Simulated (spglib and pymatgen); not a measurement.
Total pair distribution g(r) of the ideal crystal, all pairs weighted alike, broadened by a Gaussian of σ = 0.08 Å:

(r (Å), g(r)): (2.4, 0.00); (2.5, 0.03); (2.6, 0.39); (2.7, 1.04); (2.8, 1.61); (2.9, 3.28); (3.0, 1.96); (3.1, 0.31); (3.2, 0.44); (3.3, 0.79); (3.4, 1.35); (3.5, 2.67); (3.6, 2.26); (3.7, 0.54); (3.8, 0.29); (3.9, 2.09); (4.0, 3.93); (4.1, 2.78); (4.2, 1.21); (4.3, 0.17); (4.4, 0.01); (4.5, 0.00); (4.6, 0.00); (4.7, 0.00); (4.8, 0.00); (4.9, 0.02); (5.0, 0.28); (5.1, 1.00); (5.2, 0.76); (5.3, 0.47); (5.4, 1.14); (5.5, 0.77); (5.6, 0.18); (5.7, 0.82); (5.8, 2.07); (5.9, 1.68); (6.0, 2.70)

Q: Which structure gives this pair distribution?
A. Tl3Bi, Pm-3m (No. 221), a = b = c = 4.9858 Å, α = β = γ = 90.00°
B. Tl3Hg, Pm-3m (No. 221), a = b = c = 4.8503 Å, α = β = γ = 90.00°
C. TlIn3, I4/mmm (No. 139), a = b = 4.8522 Å, c = 9.3022 Å, α = β = γ = 90.00°
D. Tl2Au, I4/mcm (No. 140), a = b = 7.6828 Å, c = 5.4236 Å, α = β = γ = 90.00°

A: D, Tl2Au, I4/mcm (No. 140), a = b = 7.6828 Å, c = 5.4236 Å, α = β = γ = 90.00°

Other candidates: Tl3Bi, DFT-relaxed, Materials Project mp-1187502; TlIn3, DFT-relaxed, Materials Project mp-1187742; Tl3Hg, DFT-relaxed, Materials Project mp-972185.

Structure: Materials Project mp-755435, relaxed with DFT. Worked out with spglib and pymatgen to 0.01 Å.
